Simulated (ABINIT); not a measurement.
## A self-consistent single point of Na2S (Fm-3m, 3 atoms in the cell) with ABINIT

Computed with PBE, norm-conserving pseudopotentials (PseudoDojo nc-sr-05 PBE standard) (plane waves; ABINIT).

The input file:

```
# Na2S, PseudoDojo nc-sr-05 PBE standard
pp_dirpath "./"
pseudos "Na.upf, S.upf"
acell 3*1.0 Angstrom
rprim
         0.0000000000    3.3321300000    3.3321300000
         3.3321300000    0.0000000000    3.3321300000
         3.3321300000    3.3321300000   -0.0000000000
natom 3
ntypat 2
znucl 11 16
typat 1 1 2
xred
         0.2500000000    0.2500000000    0.2500000000
         0.7500000000    0.7500000000    0.7500000000
         0.0000000000    0.0000000000    0.0000000000
ecut 44
occopt 3
tsmear 0.02 eV
nband 17
kptopt 1
ngkpt 6 6 6
nshiftk 1
shiftk 0 0 0
nstep 60
tolvrs 1.0e-10
prtwf 0
prtden 0
enunit 2
```

Output, abridged:

```
 Symmetries : space group Fm -3 m (#225); Bravais cF (face-center cubic)

 -outvars: echo values of preprocessed input variables --------
            acell      1.8897261329E+00  1.8897261329E+00  1.8897261329E+00 Bohr
             ecut      4.40000000E+01 Hartree
           enunit           2
              ixc     -101130
         kptrlatt        6    0    0      0    6    0      0    0    6
          kptrlen      5.34302312E+01
            natom           3
            nband          17
            ngfft          54      54      54
             nkpt          16
            nstep          60
             nsym          48
           ntypat           2
           occopt           3
            rprim      0.0000000000E+00  3.3321300000E+00  3.3321300000E+00
                       3.3321300000E+00  0.0000000000E+00  3.3321300000E+00
                       3.3321300000E+00  3.3321300000E+00 -0.0000000000E+00
          spgroup         225
           tolvrs      1.00000000E-10
           tsmear      7.34986508E-04 Hartree
            typat      1  1  2
             xred      2.5000000000E-01  2.5000000000E-01  2.5000000000E-01
                       7.5000000000E-01  7.5000000000E-01  7.5000000000E-01
                       0.0000000000E+00  0.0000000000E+00  0.0000000000E+00
            znucl       11.00000   16.00000

== DATASET  1 ==================================================================

 Real(R)+Recip(G) space primitive vectors, cartesian coordinates (Bohr,Bohr^-1):
 R(1)=  0.0000000  6.2968131  6.2968131  G(1)= -0.0794052  0.0794052  0.0794052
 R(2)=  6.2968131  0.0000000  6.2968131  G(2)=  0.0794052 -0.0794052  0.0794052
 R(3)=  6.2968131  6.2968131  0.0000000  G(3)=  0.0794052  0.0794052 -0.0794052
 Unit cell volume ucvol=  4.9933546E+02 bohr^3
 Angles (23,13,12)=  6.00000000E+01  6.00000000E+01  6.00000000E+01 degrees

 getcut: wavevector=  0.0000  0.0000  0.0000  ngfft=  54  54  54
         ecut(hartree)=     44.000   => boxcut(ratio)=   2.03149

12 -101130 1 -1 1992                          pspcod,pspxc,lmax,lloc,mmax
     nproj     2     2     0

12 -101130 2 -1 1148                          pspcod,pspxc,lmax,lloc,mmax
     nproj     2     2     2

   6.66303877E+02                                ecore*ucvol(ha*bohr**3)

_setup2: Arith. and geom. avg. npw (full set) are    6959.690    6959.673

--- !BeginCycle
solver: {iscf: 7, nstep: 60, nline: 4, wfoptalg: 0, }
tolerances: {tolvrs: 1.00E-10, }
...

     iter   Etot(hartree)      deltaE(h)  residm     vres2
 ETOT  1  -102.39510183007    -1.024E+02 2.519E-01 5.733E+02
 ETOT  2  -102.54349117476    -1.484E-01 3.437E-03 7.030E+01
 ETOT  3  -102.55044027734    -6.949E-03 2.879E-04 4.686E-01
 ETOT  4  -102.55045880486    -1.853E-05 1.445E-04 2.577E-02
 ETOT  5  -102.55045977387    -9.690E-07 4.606E-06 5.803E-03
 ETOT  6  -102.55045990032    -1.264E-07 5.854E-06 1.198E-03
 ETOT  7  -102.55045996817    -6.786E-08 3.167E-07 1.260E-04
 ETOT  8  -102.55045997107    -2.898E-09 2.278E-07 2.145E-06
 ETOT  9  -102.55045997114    -6.804E-11 1.346E-08 9.420E-09
 ETOT 10  -102.55045997114    -1.620E-12 8.193E-09 1.121E-10
 ETOT 11  -102.55045997115    -5.144E-12 7.158E-10 6.255E-12

 At SCF step   11       vres2   =  6.26E-12 < tolvrs=  1.00E-10 =>converged.

 Cartesian components of stress tensor (hartree/bohr^3)
  sigma(1 1)=  3.70697875E-05  sigma(3 2)=  0.00000000E+00
  sigma(2 2)=  3.70697875E-05  sigma(3 1)=  0.00000000E+00
  sigma(3 3)=  3.70697875E-05  sigma(2 1)=  0.00000000E+00

 ----iterations are completed or convergence reached----

 reduced coordinates (array xred) for    3 atoms
       0.250000000000      0.250000000000      0.250000000000
       0.750000000000      0.750000000000      0.750000000000
       0.000000000000      0.000000000000      0.000000000000
 cartesian forces (eV/Angstrom) at end:
    1      0.00000000000000    -0.00000000000000    -0.00000000000000
    2     -0.00000000000000     0.00000000000000     0.00000000000000
    3     -0.00000000000000     0.00000000000000     0.00000000000000
 frms,max,avg= 3.8767458E-30 8.5894996E-30   0.000E+00  0.000E+00  0.000E+00 e/A
 length scales=  1.889726132886  1.889726132886  1.889726132886 bohr
              =  1.000000000000  1.000000000000  1.000000000000 angstroms
 Fermi (or HOMO) energy (hartree) =   0.06301   Average Vxc (hartree)=  -0.27941
 Eigenvalues (hartree) for nkpt=  16  k points:
 kpt#   1, nband= 17, wtk=  0.00463, kpt=  0.0000  0.0000  0.0000 (reduced coord)
  -1.84857   -1.84824   -0.81787   -0.81787   -0.81787   -0.81623   -0.81623   -0.81623
  -0.36487    0.00515    0.00515    0.00515    0.08988    0.28213    0.28213    0.28213
   0.34396
      occupation numbers for kpt#   1
   2.00000    2.00000    2.00000    2.00000    2.00000    2.00000    2.00000    2.00000
   2.00000    2.00000    2.00000    2.00000    0.00000    0.00000    0.00000    0.00000
   0.00000
 prteigrs : prtvol=0 or 1, do not print more k-points.

 Fermi (or HOMO) energy (eV) =   1.71450   Average Vxc (eV)=  -7.60301
 Eigenvalues (   eV  ) for nkpt=  16  k points:
 kpt#   1, nband= 17, wtk=  0.00463, kpt=  0.0000  0.0000  0.0000 (reduced coord)
 -50.30213  -50.29306  -22.25536  -22.25536  -22.25536  -22.21084  -22.21084  -22.21084
  -9.92856    0.14012    0.14012    0.14012    2.44563    7.67723    7.67723    7.67723
   9.35966
 prteigrs : prtvol=0 or 1, do not print more k-points.

--- !EnergyTerms
comment             : Components of total free energy in Hartree
kinetic             :  5.95694194438879E+01
hartree             :  3.99373373096495E+01
xc                  : -1.69494752737443E+01
Ewald energy        : -4.99283351653971E+01
psp_core            :  1.33438124098797E+00
local_psp           : -1.08351565997099E+02
non_local_psp       : -2.81622215294324E+01
internal            : -1.02550459971148E+02
'-kT*entropy'       :  7.52635754119658E-16
total_energy        : -1.02550459971148E+02
total_energy_eV     : -2.79053993129446E+03
band_energy         : -1.80222420860387E+01
...

-Cartesian components of stress tensor (GPa)         [Pressure= -1.0906E+00 GPa]
- sigma(1 1)=  1.09063062E+00  sigma(3 2)=  0.00000000E+00
- sigma(2 2)=  1.09063062E+00  sigma(3 1)=  0.00000000E+00
- sigma(3 3)=  1.09063062E+00  sigma(2 1)=  0.00000000E+00

 Calculation completed.
```

The run converged in 11 iterations.

The starting cell has typed, rounded lattice constants, without a prior relaxation at this level. Its lattice was rescaled by a random factor within 2.5 % of one.

Cost on one core of a shared machine: roughly 40 s.
